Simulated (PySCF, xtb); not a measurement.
BH₃Na, SMILES [BH3-][Na], charge -1.

Harmonic wavenumbers (cm⁻¹) from GFN2-xTB (xtb) at its own minimum, in rising order: 201, 372, 373, 953, 1234, 1235, 1969, 1971, 2088.

Q: What does B3LYP-D3(BJ)/def2-TZVPD (PySCF 2.14.0) give at its own minimum? (An estimate is asked for; the answer gives what the named calculation found.)

A: 199, 300, 300, 817, 1162, 1162, 2485, 2586, 2586. Paired by order, the mean absolute difference is 229 cm⁻¹ and the zero-point energies are 14.9 and 16.6 kcal/mol.
